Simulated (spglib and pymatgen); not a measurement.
NdSi₂Rh₃: a form to analyse

```
CELL_PARAMETERS angstrom
      5.54357     0.00000     0.00000
     -2.77178     4.80087     0.00000
      0.00000     0.00000     3.60457
ATOMIC_POSITIONS crystal
  Nd 0.00000 0.00000 0.00000
  Si 0.66667 0.33333 0.00000
  Si 0.33333 0.66667 0.00000
  Rh 0.50000 0.00000 0.50000
  Rh 0.50000 0.50000 0.50000
  Rh 0.00000 0.50000 0.50000
```

Question: Compute the reciprocal basis b1, b2, b3 (a_i·b_j = 2π δ_ij).

Answer: rows in 1/Å:
```
1.1334  0.6544  0.0000
0.0000  1.3088  0.0000
0.0000  0.0000  1.7431
```

Zone volume 2.586 Å⁻³.

Question: How many irreducible k-points remain of a Γ-centred 12×12×12 mesh, with time reversal?

Answer: 133 of 1728.

The structure is the DFT-relaxed one (GGA, GGA+U or r2SCAN) of Materials Project entry mp-29742. (spglib and pymatgen; tolerance 0.01 Å.)
